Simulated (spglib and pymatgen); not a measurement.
Space group Pnma (No. 62); a = 5.922 Å, b = 5.338 Å, c = 6.408 Å, α = 90.00°, β = 90.00°, γ = 90.00°

```tsv
atom	site	symmetry	x	y	z
Gd	4c	.m.	0.0100	0.2500	0.3372
B	8d	1	0.1335	0.5823	0.0404
Os	4c	.m.	0.1777	0.2500	0.8162
```

In the conventional cell, repeated periodically, the Os atom at (0.1777, 0.2500, 0.8162) of the first cell is removed; no atom relaxes.

**Question.** Which space group has the crystal after this change?

**Answer.** Monoclinic, point group m (order 2, from 8), Pearson symbol mP15. Sites in one of the equivalent settings:

Space group Pm (No. 6); a = 5.9215 Å, b = 5.3381 Å, c = 6.4085 Å, α = β = γ = 90.00°

| atom | site | symmetry | x | y | z |
|---|---|---|---|---|---|
| Gd | 1a | m | 0.0100 | 0.0000 | 0.3372 |
| Gd | 1b | m | 0.9900 | 0.5000 | 0.6628 |
| Gd | 1b | m | 0.4900 | 0.5000 | 0.8372 |
| Gd | 1a | m | 0.5100 | 0.0000 | 0.1628 |
| B | 2c | 1 | 0.3665 | 0.1677 | 0.5404 |
| B | 2c | 1 | 0.6335 | 0.3323 | 0.4596 |
| B | 2c | 1 | 0.1335 | 0.3323 | 0.0404 |
| B | 2c | 1 | 0.8665 | 0.1677 | 0.9596 |
| Os | 1b | m | 0.8223 | 0.5000 | 0.1838 |
| Os | 1b | m | 0.3223 | 0.5000 | 0.3162 |
| Os | 1a | m | 0.6777 | 0.0000 | 0.6838 |

Structure: Materials Project mp-1188331, relaxed with DFT. (spglib and pymatgen; tolerance 0.01 Å.)
